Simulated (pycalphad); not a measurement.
An equivalent pycalphad script:

```python
from pycalphad import Database, equilibrium, calculate, variables as v
import numpy as np
db = Database('COST507.tdb')
comps = ['ZN', 'CR', 'VA']
phases = ['BCC_A2', 'CRZN13', 'CRZN17', 'HCP_ZN', 'LIQUID']
eq = equilibrium(db, comps, phases, {v.X('CR'): 0.694, v.T: np.arange(1450, 349, -20), v.P: 101325, v.N: 1}, output=['HM', 'SM'])
```

Source of the numbers: pycalphad with the COST 507 light-alloy database (1999); pressure 1 atm. No gas phase is included, though pure Zn would boil below 1450 K. The database dates from 1999; later assessments differ in places, in temperatures and in the compounds included. Phase fractions are per mole of atoms. Kinetics are ignored, which matters at the lower temperatures.

Results at three of the temperatures:

```
T = 1050.00 K, P = 101325 Pa, N = 1 mol of atoms
G = -46832 J/mol, H = 23933 J/mol, S = 67.40 J/(mol K)  (SER reference)
chemical potentials (J/mol): Zn -63375, Cr -39538
phase             fraction      x(Zn)      x(Cr)
BCC_A2              0.6851   4.05e-05     1.0000
LIQUID              0.3149     0.9717     0.0283
```

```
T = 750.00 K, P = 101325 Pa, N = 1 mol of atoms
G = -28200 J/mol, H = 11845 J/mol, S = 53.39 J/(mol K)  (SER reference)
chemical potentials (J/mol): Zn -38362, Cr -23719
phase             fraction      x(Zn)      x(Cr)
BCC_A2              0.6705      5e-05     0.9999
CRZN13              0.3295     0.9286     0.0714
```

```
T = 490.00 K, P = 101325 Pa, N = 1 mol of atoms
G = -15765 J/mol, H = 4634 J/mol, S = 41.63 J/(mol K)  (SER reference)
chemical potentials (J/mol): Zn -22489, Cr -12800
phase             fraction      x(Zn)      x(Cr)
BCC_A2              0.6705   3.67e-05     1.0000
CRZN13              0.3295     0.9286     0.0714
```

Changes of the phase set, refined by bisection:

```json
[
 {"T (K)": "762 ± 2", "phases above": "BCC_A2 + LIQUID", "phases below": "BCC_A2 + CRZN13"}
]
```

Database names, with the compositions (at.%) that they take in these runs: CRZN13: Zn 93 Cr 7. BCC_A2 is bcc.
